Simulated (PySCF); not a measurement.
Gas-phase reaction: 3 GeHCl + 2 GeH3 → GeHCl3 + 4 GeH2

Method: PySCF energies (xtb for GFN2) plus ideal-gas RRHO corrections (1 bar). † marks an energy on the PBE0/def2-TZVP geometry and frequencies; other levels use their own. Open shells (unrestricted): GeH3 (multiplicity 2); the rest are closed-shell singlets. GFN2 has no spin-polarisation term. Ge: all electrons, no relativistic terms. GeHCl, GeH3, GeH2: computed as isolated molecules; such fragments, hydroxides, amides, oligomers or adducts are transient or little studied in the gas.

| level | ΔH°(298 K), kJ |
|---|---|
| BLYP/def2-TZVP† | 79 |
| GFN2-xTB | (withheld) |
| PBE/def2-TZVP† | (withheld) |
| PBE0/def2-TZVP | (withheld) |
| r2SCAN/def2-TZVP† | 97 |
| LDA/def2-TZVP† | 82 |

Question: What belongs in the gaps?

Answer: 
- GFN2-xTB, ΔH°(298 K), kJ: -20
- PBE/def2-TZVP†, ΔH°(298 K), kJ: 87
- PBE0/def2-TZVP, ΔH°(298 K), kJ: 78
